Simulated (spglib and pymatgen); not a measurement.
Co₃S₄: a form to analyse

```
Co3S4
1.0
    0.00000     4.73651     4.73651
    4.73651     0.00000     4.73651
    4.73651     4.73651     0.00000
Co S
6 8
Direct
  0.12500   0.12500   0.62500
  0.12500   0.62500   0.12500
  0.12500   0.12500   0.12500
  0.62500   0.12500   0.12500
  0.75000   0.75000   0.75000
  0.50000   0.50000   0.50000
  0.36265   0.36265   0.36265
  0.33795   0.88735   0.88735
  0.36265   0.36265   0.91205
  0.88735   0.33795   0.88735
  0.91205   0.36265   0.36265
  0.88735   0.88735   0.88735
  0.36265   0.91205   0.36265
  0.88735   0.88735   0.33795
```

Task: Compute the reciprocal basis b1, b2, b3 (a_i·b_j = 2π δ_ij).

Result: rows in 1/Å:
```
-0.6633   0.6633   0.6633
 0.6633  -0.6633   0.6633
 0.6633   0.6633  -0.6633
```

Zone volume 1.167 Å⁻³.

Task: Reduce the Γ-centred 4×4×4 Monkhorst–Pack mesh by symmetry and time reversal: how many points are left?

Result: 8 of 64.

Task: Which high-symmetry points and path would a band plot use?

Result: This is not unique; one that fits is the path of Hinuma et al. (seekpath, lattice type cF2): Γ–X, X–U, K–Γ, Γ–L, L–W, W–X.

```csv
point,k1,k2,k3
Γ,0.0000,0.0000,0.0000
X,0.5000,0.0000,0.5000
U,0.6250,0.2500,0.6250
K,0.3750,0.3750,0.7500
L,0.5000,0.5000,0.5000
W,0.5000,0.2500,0.7500
```

The structure is the DFT-relaxed one (GGA, GGA+U or r2SCAN) of Materials Project entry mp-943. By spglib and pymatgen, symprec 0.01 Å.
